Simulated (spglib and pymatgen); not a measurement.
## Sr3ErRhO6 structure problem

Space group R-3c, hexagonal axes (No. 167); a = b = 9.8659 Å, c = 11.3845 Å, α = β = 90.00°, γ = 120.00°

```csv
atom,site,symmetry,x,y,z
Sr,18e,.2,0.3687,0.3687,0.2500
Er,6a,32,0.0000,0.0000,0.2500
Rh,6b,-3.,0.0000,0.0000,0.0000
O,36f,1,0.1779,0.1562,0.1142
```

Task: Compute the powder pattern for Cu Kα1 radiation (λ = 1.54056 Å).

Result: Simulated powder pattern, Cu Kα1, λ = 1.54056 Å (kinematic, ideal powder, no thermal factors, no anomalous dispersion; the 30 strongest lines at most, above 1 %, up to 2θ = 90°):

| 2θ (°) | I/Imax (%) | hkl |
|---|---|---|
| 17.97 | 48 | (1 1 -2 0) |
| 26.06 | 11 | (2 0 -2 2) |
| 29.68 | 40 | (1 1 -2 3) |
| 31.38 | 100 | (3 0 -3 0) |
| 31.83 | 5.8 | (1 2 -3 2) |
| 33.15 | 13 | (1 0 -1 4) |
| 36.40 | 5.0 | (2 2 -4 0) |
| 37.96 | 33 | (0 2 -2 4) |
| 38.78 | 11 | (1 3 -4 1) |
| 42.29 | 39 | (2 1 -3 4) |
| 43.74 | 24 | (2 2 -4 3) |
| 47.90 | 6.3 | (0006) |
| 48.80 | 9.7 | (4 1 -5 0) |
| 49.12 | 8.9 | (2 3 -5 2) |
| 50.04 | 12 | (1 3 -4 4) |
| 54.81 | 6.8 | (1 4 -5 3)+(4 1 -5 3) |
| 55.87 | 15 | (3 3 -6 0) |
| 57.00 | 28 | (3 2 -5 4) |
| 58.39 | 12 | (3 0 -3 6)+(0 3 -3 6) |
| 63.44 | 10 | (0 5 -5 4) |
| 65.49 | 12 | (6 0 -6 0) |
| 68.53 | 6.1 | (5 2 -7 0) |
| 69.54 | 5.3 | (5 1 -6 4) |
| 69.57 | 5.3 | (2 0 -2 8) |
| 72.53 | 5.5 | (1 2 -3 8) |
| 80.39 | 5.4 | (5 3 -8 2)+(0 7 -7 2) |
| 83.96 | 7.7 | (2 3 -5 8) |
| 86.73 | 14 | (3 5 -8 4)+(7 0 -7 4) |
| 89.53 | 6.6 | (6 2 -8 4) |
| 89.56 | 5.9 | (5 0 -5 8) |

The structure is the DFT-relaxed one (GGA, GGA+U or r2SCAN) of Materials Project entry mp-17149. Worked out with spglib and pymatgen to 0.01 Å.
